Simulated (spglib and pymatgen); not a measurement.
TmCoGe: orthorhombic, a = 6.7705 Å, b = 4.1791 Å, c = 7.0479 Å, α = 90.00°, β = 90.00°, γ = 90.00°.

### Question
Compute d for (-1 3 3) and (1 -2 1) and their interplanar angle.

### Answer
d(-1 3 3) = 1.180 Å, d(1 -2 1) = 1.921 Å, angle between normals 133.7°; both lie in the zone [9 4 -1].

### Question
Give the spacings of the planes (302) and (3 2 -1) and the angle between them.

### Answer
d(302) = 1.900 Å, d(3 2 -1) = 1.498 Å, angle between normals 63.6°; both lie in the zone [-4 9 6].

### Question
Compute d for (203) and (110) and their interplanar angle.

### Answer
d(203) = 1.930 Å, d(110) = 3.556 Å, angle between normals 72.6°; both lie in the zone [-3 3 2].

Coordinates from mp-1101079 of the Materials Project (computed, not measured). By spglib and pymatgen, symprec 0.01 Å.
